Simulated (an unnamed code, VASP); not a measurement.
# BAs in two plane-wave programs

Aim: how closely do two programs agree when they are given the same cell, functional and k mesh? The cell is taken from a series of VASP runs on this material, whose earlier steps may have relaxed, scaled or displaced it; both programs get it as it stands.

Main program and level: unnamed code; plane waves, with VASP 6.6.1 beside it; zone-centre phonons at PBEsol with D3(BJ).

## 1. The structure

The structure is cubic, space group F-43m (No. 216). Conventional cell: a = 4.742 Å, b = 4.742 Å, c = 4.742 Å, α = 90.00°, β = 90.00°, γ = 90.00°. Nearest to As lie 4 B at 2.05 Å. Nearest to B lie 4 As at 2.05 Å. Farther neighbours are not listed.

## 2. The unnamed code: zone-centre phonons, PBEsol with D3(BJ)

The unnamed code runs on its default PAW (the set named soft_2) files.

Second derivatives magnify differences that forces hide, and they need a tight electronic threshold.

Input file input.yaml:

```yaml
crystal:
  lattice:
    - [0.0, 2.3708336334, 2.3708336334]
    - [2.3708336334, 0.0, 2.3708336334]
    - [2.3708336334, 2.3708336334, 0.0]
  atoms:
    - { symbol: As, position: [0.75, 0.75, 0.75] }
    - { symbol: B, position: [0.0, 0.0, 0.0] }
hamiltonian:
  xc: pbesol
  pseudopotentials: { kind: paw }
  dispersion: d3bj
kpoints:
  mp_grid: { grid: [12, 12, 12] }
scf:
  occupations: { method: gaussian, width: 0.03 }
phonons:
  method: dfpt
  qpoints: [[0, 0, 0]]
```

Started as:

```console
$ dft run input.yaml --threads 4 --pin off --max-ram 9216MiB --backend cpu --events-out ev --progress --plain --runs-dir out
```

Numbers of over 12 decimals in the logs are rounded to 6 here.

What it wrote:

```text
zone centre: on kpoints.mp_grid the ground state, and the responses unless they are solved on pairs of k-points, stand on 163 of the mesh's 1728 k-points, reduced under 8 symmetry operations, with k and −k counted as one. Each operation leaves every solved displacement unchanged or reverses it
Engine: dft, aarch64-unknown-linux-gnu
Pseudopotentials: kind: paw
Pseudopotential: As, paw, valence charge 15, recommended cutoff 420 eV (normal), As.paw
Pseudopotential: B, paw, valence charge 3, recommended cutoff 420 eV (normal), B.paw
Functional definition: PBEsol
  exchange = pbesol_x
  correlation = pbesol_c
Crystal: 2 atoms, lattice volume = 26.652 Å³
Basis set: ecut = 420 eV, 531 PW (Γ), exchange–correlation on 48×48×48 points (8 copies of the dense FFT grid, shifted against one another)
Bands: 13, of which v1, the nominal top of the filled ones, is band 9 counted from 1 (8 counted from 0)
Symmetry: 24 space group operations
k-points: 163 of 1728 (irreducible under 8 space group operations, time reversal used)
Non-local potential: As, projectors of the file, l = 0: 2, l = 1: 2, l = 2: 3, l = 3: 1
Non-local potential: B, projectors of the file, l = 0: 2, l = 1: 2, l = 2: 1
PAW form: soft (Blöchl's): semilocal exchange-correlation on the pseudo side does not see the compensation charge
PAW frozen core: As, regenerated for the run's functional, and the local potential with it (the file was generated under x = pbe(κ = 0.804, μ = 0.219515), c = pbe(β = 0.066725))
PAW frozen core: B, regenerated for the run's functional, and the local potential with it (the file was generated under x = pbe(κ = 0.804, μ = 0.219515), c = pbe(β = 0.066725))
PAW one-centre angular grid: As, 590 points (default); XC on 64 Gauss nodes
PAW one-centre angular grid: B, 110 points (default); XC on 64 Gauss nodes
Initial density: superposition of atomic densities (neutral atoms: chi_scale 0, normalization atom), corrected by the library's trained network
Initial wavefunctions: pseudopotential atomic-orbital guess
Functional: x = pbesol(κ = 0.804, μ = 0.123457), c = pbesol(β = 0.046)
SCF iter   1: F=—  HF=-4966.327573 eV  |F-HF|=—  |Δ(HF+E_count)|=         —  Δρ=4.82e-3  dr2=8.35e-3  ethr=1.77e-3  ⟨swp⟩=5.8  Hψ=12003  notcnv=0
preconditioner: auto → none  [insulator: Δε(μ)=1.040 eV  Ē_g=12.556 eV  σ=0.030 eV  W_gap=1.00  n_scr=8 (ndim 8)  ℏωp=20.3 eV  f_vac=0.000  D(μ)=0.00/eV (n_scr^D=0)  ε∞_Penn≈3.6]
SCF iter   2: F=—  HF=-4966.324909 eV  |F-HF|=—  |Δ(HF+E_count)|=   2.66e-3  Δρ=9.75e-4  dr2=2.87e-4  ethr=4.64e-5  ⟨swp⟩=2.0  Hψ=4195  notcnv=0
SCF iter   3: F=—  HF=-4966.324826 eV  |F-HF|=—  |Δ(HF+E_count)|=   8.29e-5  Δρ=3.87e-4  dr2=2.70e-5  ethr=1.60e-6  ⟨swp⟩=2.0  Hψ=3586  notcnv=0
SCF iter   4: F=—  HF=-4966.324837 eV  |F-HF|=—  |Δ(HF+E_count)|=   1.13e-5  Δρ=1.67e-4  dr2=3.94e-6  ethr=1.50e-7  ⟨swp⟩=2.0  Hψ=2740  notcnv=0
SCF iter   5: F=—  HF=-4966.324841 eV  |F-HF|=—  |Δ(HF+E_count)|=   3.21e-6  Δρ=2.58e-5  dr2=7.83e-8  ethr=2.19e-8  ⟨swp⟩=2.0  Hψ=2733  notcnv=0
SCF iter   6: F=—  HF=-4966.324841 eV  |F-HF|=—  |Δ(HF+E_count)|=   3.92e-7  Δρ=1.42e-6  dr2=2.54e-10  ethr=4.35e-10  ⟨swp⟩=2.0  Hψ=2767  notcnv=0
SCF iter   7: F=-4966.324841 eV  HF=-4966.324841 eV  |F-HF|=0.00e0  |Δ(HF+E_count)|=  5.04e-10  Δρ=7.63e-8  dr2=6.22e-13  ethr=1.00e-12  ⟨swp⟩=5.6  Hψ=8647  notcnv=0
SCF 1 converged in 7 iterations: F = -4966.324841 eV  dr2 = 6.22e-13
  greatest PAW one-centre occupation: 0.999 electrons in one spin orbital (limit 2), on the As atom at site 0 (counted from 0), in its partial waves of l = 2
DFPT response loops at Γ: preconditioner auto → none (the input reference at scf.mixing.eps_inf says where Resta's filter doesn't serve); β = 0.50; Broyden in place of MSR1
SCF converged after 7 iterations
Free energy (F): -4966.324841 eV
Harris-Foulkes:  -4966.324841 eV  (|F-HF|=0.00e0)
Internal energy: -4966.324841 eV  (E = F + TS)
E sigma→0 (E₀):  -4966.324841 eV
Fermi energy:    11.926840 eV
--- Per-component energies (eV) ---
  E_band       = -206.779899
  E_kinetic    = 152.825446
  E_local      = -1676.778858  (includes V_loc(G=0)·N_el)
  E_nonlocal   = -655.443630
  E_hartree    = 932.364615
  E_xc         = -111.044648
  E_vxc        = -117.956295  (∫ρ·V_xc dr)
  E_paw        = -1870.033865  (= ΣΔE_a)
  E_vpaw       = 225.844204  (= ΣTr[D̂ρ^β])
  E_aug_tail   = 0.000008  (compensation charges beyond the density's cutoff)
  E_ewald      = -1738.634682
  E_disp       = -0.560367  (pairwise vdW)
  E_core_change = 0.981140  (= ΣΔE_core)
  E_smearing   = -0.000000  (= −TS)
  E_closure    = 0.000000  (closes the sum)
  Σ components = -4966.324841   (vs F -4966.324841, Δ=0.00e0)
--- Band table (eV; the first three rows and the last of 163) ---
  k-point 0: bands = [... 5 lower, -4.2488, 11.3931, 11.3931, 11.3931, 14.6648, 14.6648, 14.6648, 16.3357]
  k-point 1: bands = [... 5 lower, -4.1321, 10.3373, 11.1667, 11.1667, 14.8430, 14.9622, 14.9622, 16.9289]
  k-point 2: bands = [... 5 lower, -3.7854, 8.3827, 10.6909, 10.6909, 14.7523, 15.5756, 15.5756, 18.2102]
  k-point 162: bands = [... 5 lower, 0.2252, 3.2565, 5.7197, 6.0220, 16.5845, 17.4220, 18.1231, 18.5476]
--- Phonons (Γ-DFPT): 2 representative perturbations + reference, on 163 of 1728 k-points (Σ response iterations 6) ---
  k mesh reduced under 8 symmetry operations, with k and −k counted as one. Each operation leaves every solved displacement unchanged or reverses it
  ASR residual: 1.065e-5 → 0.000e0 eV/Å²; symmetrization residual: 5.198e-7 eV/Å²
  pairwise dispersion correction: d3bj (s6 = 1.0, s8 = 2.9491, a1 = 0.4466, a2_bohr = 6.1742), with the weights of each atom's references fixed at the reference crystal's, and the forces and stress that the weights' published response gives there kept as a pressure on the atom's counted neighbours (hamiltonian.dispersion)
  ASR residual per site (eV/Å²): 1.07e-5 8.09e-6
  Γ frequencies (cm⁻¹): 0.00 0.00 0.00 702.01 702.01 702.01
  non-analytic LO–TO correction: not included (Born effective charges unavailable; polar crystals: no LO–TO splitting at Γ)
--- Phonons (arbitrary-q DFPT): 1 explicit q-point ---
  q = [0, 0, 0] (of the zone-centre solve; hermiticity 6.07e-8, symmetrization 2.12e-13): -0.00 -0.00 0.00 702.01 702.01 702.01
  sum rule: each row above includes the acoustic sum rule's correction from the zone centre's row sums; it moved no ω² by more than (0.45 cm⁻¹)²
```

It took 3.7 s on 4 threads of Arm Neoverse V2, shared host; peak memory 0.47 GiB.

In the SCF lines HF is the Harris–Foulkes energy and dr2 the Hartree energy of the density residual, in eV; the loop may stop once dr2 is under the threshold and the program's other checks hold. Hψ counts applications of the Hamiltonian.

## 3. VASP: zone-centre phonons, PBEsol with D3(BJ)

The same cell, functional, mesh and smearing now go to VASP, with its own data sets and cutoff.

Lines of VASP's logs that name or quote its potential files are left out.

Input file INCAR:

```
SYSTEM = BAs
PREC = Accurate
ENCUT = 450
EDIFF = 1E-08
NELM = 100
ISMEAR = 0
SIGMA = 0.03
LREAL = .FALSE.
ALGO = Normal
GGA = PS
IVDW = 12
NBANDS = 10
LORBIT = 11
LWAVE = .FALSE.
LCHARG = .FALSE.
KPAR = 4
IBRION = 6
NFREE = 2
POTIM = 0.015
NSW = 1
ISIF = 2
```

Input file POSCAR:

```
BAs
1.0
    0.0000000000      2.3708336334      2.3708336334
    2.3708336334      0.0000000000      2.3708336334
    2.3708336334      2.3708336334      0.0000000000
As B
1 1
Direct
    0.7500000000      0.7500000000      0.7500000000
    0.0000000000      0.0000000000      0.0000000000
```

Input file KPOINTS:

```
Automatic mesh
0
Gamma
12 12 12
0 0 0
```

Potentials, in the order of the species: As and B (PBE family, release 64).

Started as:

```console
$ mpirun -np 4 vasp_std
```

What it wrote:

```text
[banner, memory and clock lines left out]
running    4 mpi-ranks, on    1 nodes
 distrk:  each k-point on    1 cores,    4 groups
 distr:  one band on    1 cores,    1 groups

 POSCAR found type information on POSCAR AsB
 POSCAR found :  2 types and       2 ions
|                                                                             |
|               ----> ADVICE to this user running VASP <----                  |
|                                                                             |
|     You enforced a specific xc type in the INCAR file but a different       |
|     [... a line on the potential file left out ...]
|     I HOPE YOU KNOW WHAT YOU ARE DOING!                                     |
|                                                                             |

 LDA part: xc-table for (Slater+PW92), standard interpolation
 POSCAR, INCAR and KPOINTS ok, starting setup
 FFT: planning ... GRIDC
 FFT: planning ... GRID_SOFT
 FFT: planning ... GRID
 WAVECAR not read
 entering main loop
       N       E                     dE             d eps       ncg     rms          rms(c)
DAV:   1     0.992198197245E+01    0.99220E+01   -0.35394E+03  1456   0.630E+02
DAV:   2    -0.122383475786E+02   -0.22160E+02   -0.20687E+02  2004   0.989E+01
DAV:   3    -0.128459435418E+02   -0.60760E+00   -0.60645E+00  1738   0.162E+01
DAV:   4    -0.128475550458E+02   -0.16115E-02   -0.16114E-02  1710   0.914E-01
DAV:   5    -0.128475575178E+02   -0.24720E-05   -0.24720E-05  1704   0.370E-02    0.499E+00
DAV:   6    -0.122772546469E+02    0.57030E+00   -0.14710E+00  1558   0.528E+00    0.247E+00
DAV:   7    -0.122034241374E+02    0.73831E-01   -0.20282E-01  1722   0.232E+00    0.942E-01
DAV:   8    -0.121939495398E+02    0.94746E-02   -0.19788E-02  1576   0.809E-01    0.953E-02
DAV:   9    -0.121940774828E+02   -0.12794E-03   -0.62658E-04  1646   0.165E-01    0.536E-02
DAV:  10    -0.121941340166E+02   -0.56534E-04   -0.94970E-05  1566   0.600E-02    0.113E-02
DAV:  11    -0.121941364870E+02   -0.24704E-05   -0.18458E-06  1778   0.107E-02    0.104E-02
DAV:  12    -0.121941362435E+02    0.24354E-06   -0.10857E-06  1602   0.541E-03    0.282E-03
DAV:  13    -0.121941362838E+02   -0.40321E-07   -0.34219E-08  1748   0.138E-03    0.128E-03
DAV:  14    -0.121941363412E+02   -0.57368E-07   -0.74364E-09   996   0.472E-04    0.945E-05
DAV:  15    -0.121941363418E+02   -0.67251E-09   -0.32418E-10   860   0.157E-04
   1 F= -.12754354E+02 E0= -.12754354E+02  d E =-.169478E-27
[...]
2 F= -.12752394E+02 E0= -.12752394E+02  d E =-.557430E-11
[...]
3 F= -.12752394E+02 E0= -.12752394E+02  d E =-.555957E-11
[...]
4 F= -.12752394E+02 E0= -.12752394E+02  d E =-.554344E-11
 Finite differences progress:
  Degree of freedom:   2/  2
  Displacement:        1/  2
  Total:               3/  4
 bond charge predicted
       N       E                     dE             d eps       ncg     rms          rms(c)
DAV:   1    -0.121925673652E+02   -0.39256E-03   -0.46449E-01  5648   0.448E+00    0.151E-01
DAV:   2    -0.121923503891E+02    0.21698E-03   -0.36638E-03  6606   0.421E-01    0.779E-02
DAV:   3    -0.121921722567E+02    0.17813E-03   -0.61167E-04  6616   0.138E-01    0.110E-02
DAV:   4    -0.121921746625E+02   -0.24058E-05   -0.27895E-05  6498   0.388E-02    0.647E-03
DAV:   5    -0.121921748091E+02   -0.14656E-06   -0.70106E-07  6862   0.604E-03    0.572E-04
DAV:   6    -0.121921748080E+02    0.10081E-08   -0.30272E-08  6500   0.113E-03
   5 F= -.12752394E+02 E0= -.12752394E+02  d E =-.551711E-11
 Finite differences progress:
  Degree of freedom:   2/  2
  Displacement:        2/  2
  Total:               4/  4
```

Hardware: 4 MPI ranks of Intel Xeon Platinum 8259CL at 2.50GHz (Skylake/Cascade Lake), shared host.

From OUTCAR (step 3):

```text
ion  position               nearest neighbor table
   1  0.750  0.750  0.750-   2 2.05   2 2.05   2 2.05   2 2.05
   2  0.000  0.000  0.000-   1 2.05   1 2.05   1 2.05   1 2.05

  LATTYP: Found a face centered cubic cell.
 ALAT       =     4.7416672668

 Subroutine GETGRP returns: Found 24 space group operations
 (whereof 24 operations were pure point group operations)

The static configuration has the point symmetry T_d .

 Found     72 irreducible k-points:

   k-points           NKPTS =     72   k-points in BZ     NKDIM =     72   number of bands    NBANDS=     10

   dimension x,y,z NGX =    24 NGY =   24 NGZ =   24
   dimension x,y,z NGXF=    48 NGYF=   48 NGZF=   48

   ENCUT  =  450.0 eV  33.07 Ry    5.75 a.u.   5.80  5.80  5.80*2*pi/ulx,y,z

   NELECT =       8.0000    total number of electrons

 k-points in reciprocal lattice and weights: Automatic mesh
   0.00000000  0.00000000  0.00000000       0.001
   0.08333333  0.00000000  0.00000000       0.005
   0.16666667  0.00000000  0.00000000       0.005
   0.25000000  0.00000000  0.00000000       0.005
   0.33333333  0.00000000  0.00000000       0.005
   0.41666667  0.00000000  0.00000000       0.005
   0.50000000  0.00000000  0.00000000       0.002
   0.08333333  0.08333333  0.00000000       0.003
   0.16666667  0.08333333  0.00000000       0.014
[...]
-0.33333333  0.50000000  0.16666667       0.007
  -0.25000000  0.50000000  0.25000000       0.003

 Edisp (eV)   -0.56022

 average (electrostatic) potential at core
       1 -48.3550       2 -26.6390

 E-fermi :   6.5144

 k-point     1 :       0.0000    0.0000    0.0000
  band No.  band energies     occupation
      1      -9.3520      2.00000
      2       6.1868      2.00000
      3       6.2948      2.00000
      4       6.4006      2.00000
      5       9.4737      0.00000
      6       9.5544      0.00000
      7       9.6381      0.00000
      8      11.2569      0.00000
      9      15.7490      0.00000
    ...

 k-point     2 :       0.0833    0.0000    0.0000
  band No.  band energies     occupation
      1      -9.2352      2.00000
      2       5.1835      2.00000
      3       6.0330      2.00000
      4       6.1614      2.00000
      5       9.7562      0.00000
      6       9.7815      0.00000
      7       9.9002      0.00000
      8      11.8455      0.00000
      9      16.2300      0.00000
    ...

 k-point     3 :       0.1667    0.0000    0.0000
  band No.  band energies     occupation
      1      -8.8881      2.00000
      2       3.2429      2.00000
      3       5.5510      2.00000
      4       5.6684      2.00000
      5       9.6693      0.00000
      6      10.4050      0.00000
      7      10.5196      0.00000
      8      13.1145      0.00000
      9      17.2166      0.00000
    ...

 Edisp (eV)   -0.56022

  Total       0.00073     0.00465     0.00465     0.00000     0.12967     0.00000
  in kB       0.04366     0.27931     0.27931     0.00000     7.79526     0.00000
  external pressure =        0.20 kB  Pullay stress =        0.00 kB

  energy-cutoff  :      450.00
  volume of cell :       26.65
      direct lattice vectors                 reciprocal lattice vectors
     0.000000000  2.370833633  2.370833633    -0.210896283  0.210896283  0.210896283
     2.370833633  0.000000000  2.370833633     0.210896283 -0.210896283  0.210896283
     2.370833633  2.370833633  0.000000000     0.210896283  0.210896283 -0.210896283

 POSITION                                       TOTAL-FORCE (eV/Angst)
 -----------------------------------------------------------------------------------
      3.55625      3.55625      3.55625        -0.261299      0.000000      0.000000
     -0.01500      0.00000      0.00000         0.261299      0.000000      0.000000
 -----------------------------------------------------------------------------------
    total drift:                                0.000039     -0.000000     -0.000000

  FREE ENERGIE OF THE ION-ELECTRON SYSTEM (eV)
  ---------------------------------------------------
  free  energy   TOTEN  =       -12.7523940990 eV

  energy  without entropy=      -12.7523940990  energy(sigma->0) =      -12.75239410

 Eigenvectors and eigenvalues of the dynamical matrix
 ----------------------------------------------------

   1 f  =   21.227974 THz   133.379292 2PiTHz  708.088981 cm-1    87.791805 meV
             X         Y         Z           dx          dy          dz
      3.556250  3.556250  3.556250     0.000000    0.355116    0.000000
      0.000000  0.000000  0.000000     0.000000   -0.934822    0.000000

   2 f  =   21.227974 THz   133.379292 2PiTHz  708.088981 cm-1    87.791805 meV
             X         Y         Z           dx          dy          dz
      3.556250  3.556250  3.556250    -0.355116    0.000000    0.000000
      0.000000  0.000000  0.000000     0.934822    0.000000    0.000000

   3 f  =   21.227974 THz   133.379292 2PiTHz  708.088981 cm-1    87.791805 meV
             X         Y         Z           dx          dy          dz
      3.556250  3.556250  3.556250     0.000000    0.000000   -0.355116
      0.000000  0.000000  0.000000     0.000000    0.000000    0.934822

   4 f/i=    0.000204 THz     0.001279 2PiTHz    0.006791 cm-1     0.000842 meV
             X         Y         Z           dx          dy          dz
      3.556250  3.556250  3.556250     0.934822    0.000000    0.000000
      0.000000  0.000000  0.000000     0.355116    0.000000    0.000000

   5 f/i=    0.000204 THz     0.001279 2PiTHz    0.006791 cm-1     0.000842 meV
             X         Y         Z           dx          dy          dz
      3.556250  3.556250  3.556250     0.000000    0.000000    0.934822
      0.000000  0.000000  0.000000     0.000000    0.000000    0.355116

   6 f/i=    0.000204 THz     0.001279 2PiTHz    0.006791 cm-1     0.000842 meV
             X         Y         Z           dx          dy          dz
      3.556250  3.556250  3.556250     0.000000   -0.934822    0.000000
      0.000000  0.000000  0.000000     0.000000   -0.355116    0.000000

 ELASTIC MODULI CONTR FROM IONIC RELAXATION (kBar)
 Direction    XX          YY          ZZ          XY          YZ          ZX
 --------------------------------------------------------------------------------
 XX          -0.0000     -0.0000     -0.0000      0.0000      0.0000     -0.0000
 YY          -0.0000     -0.0000     -0.0000      0.0000      0.0000      0.0000
 ZZ          -0.0000     -0.0000     -0.0000      0.0000      0.0000     -0.0000
 XY           0.0000      0.0000      0.0000   -257.4290      0.0000      0.0000
 YZ           0.0000      0.0000      0.0000      0.0000   -257.4290      0.0000
 ZX          -0.0000      0.0000     -0.0000      0.0000      0.0000   -257.4290
 --------------------------------------------------------------------------------

 total charge
# of ion       s       p       d       tot
------------------------------------------
    1        1.175   1.683   0.092   2.950
    2        0.658   1.194   0.000   1.852
--------------------------------------------------
tot          1.833   2.877   0.092   4.802

[... 3 further parts left out ...]
```

CONTCAR:

```
BAs
   1.00000000000000
     0.0000000000000000    2.3708336334000002    2.3708336334000002
     2.3708336334000002    0.0000000000000000    2.3708336334000002
     2.3708336334000002    2.3708336334000002    0.0000000000000000
  As              B
     1     1
Direct
     0.7500000000000000    0.7500000000000000    0.7500000000000000
     0.0031634442393346   -0.0031634442393346   -0.0031634442393346
```

## 4. Side by side

Known differences besides the potentials themselves: the data sets hold 18 valence electrons in the unnamed code (default PAW (the set named soft_2) files) and 8 in VASP; the cutoff is 420 eV in the unnamed code and 450 eV in VASP; the unnamed code makes its cores anew for this functional, VASP keeps those of its PBE data sets; VASP leaves aspherical gradient terms in its spheres out (LASPH is not set), the unnamed code keeps them; the unnamed code takes the dispersion share of the force constants at frozen C6 weights, VASP differentiates the full forces; VASP uses finite displacements, the unnamed code perturbation theory. Total energies have different zeros and are not compared.

Both answers:

```csv
quantity,unnamed code,VASP,difference
optical mode 1 to 3 (cm⁻¹),702.0,708.1,-0.86 %
```

Modes are paired by rising frequency and degeneracy, not by their patterns, so a pair may still set unlike modes beside each other.

## 5. What came out

```yaml
r_m_s_difference_of_the_optical_zone_centre_modes_each_program_s_sorted_by_frequency_zone_centre_phonons_pbesol_with_d3_bj: 6.1 cm⁻¹
difference_in_optical_mode_1_to_3_zone_centre_phonons_pbesol_with_d3_bj: -0.9 %
```

**Reading.** The r.m.s. difference of the optical zone-centre modes, each program's sorted by frequency is 6.1 cm⁻¹ (zone-centre phonons, PBEsol with D3(BJ)). Among the rows given in per cent, the largest difference of the zone-centre phonons, PBEsol with D3(BJ) pair is in optical mode 1 to 3, -0.9 %. Such differences can come from data sets, numerical settings and the points named under the comparisons, not from the functional's error against experiment.

[Lines on the potential files, build, host, timing and source positions are cut from VASP's logs without a mark.]

[Logs are printed without paths, hosts, clocks, repeated set-up lines and the standing remarks that a program may print on its own settings, such as how far it seeks lower states.]

[Hosts, paths, dates, database ids (printed as entryN), source tags and the programs' standing remarks are cut or masked in the printed files.]
